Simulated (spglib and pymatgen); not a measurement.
A powder of Rb₃MoF₆ is cubic.

Simulated powder pattern, Cu Kα, λ = 1.54184 Å (kinematic, ideal powder, no thermal factors, no anomalous dispersion; the 18 strongest lines at most, above 1 %, up to 2θ = 90°):

| 2θ (°) | I/Imax (%) |
|---|---|
| 16.52 | 2.7 |
| 19.10 | 3.7 |
| 27.14 | 100 |
| 33.40 | 3.8 |
| 38.76 | 40 |
| 47.96 | 39 |
| 51.07 | 1.1 |
| 55.97 | 24 |
| 63.29 | 20 |
| 70.16 | 7.4 |
| 76.74 | 22 |
| 83.15 | 3.4 |
| 89.48 | 11 |

What lattice and cell parameters give these lines?

With 1/d² = (h² + k² + l²)/a², the values of sin²θ stand in the ratios 3 : 4 : 8 : 12 : 16 : 24 : 27 : 32 : 40 : 48 : 56 : 64 : 72. Centring F, a = b = c = 9.293 Å, α = β = γ = 90.00°. Lines: 16.52° (111), 19.10° (200), 27.14° (220), 33.40° (222), 38.76° (400), 47.96° (422), 51.07° (511)+(333), 55.97° (440), 63.29° (620), 70.16° (444), 76.74° (642), 83.15° (800), 89.48° (822)+(660). The structure behind the pattern has space group Fm-3m (No. 225); the lines alone need not fix it.

The structure is the DFT-relaxed one (GGA, GGA+U or r2SCAN) of Materials Project entry mp-1113829. Analysis: spglib and pymatgen, 0.01 Å.
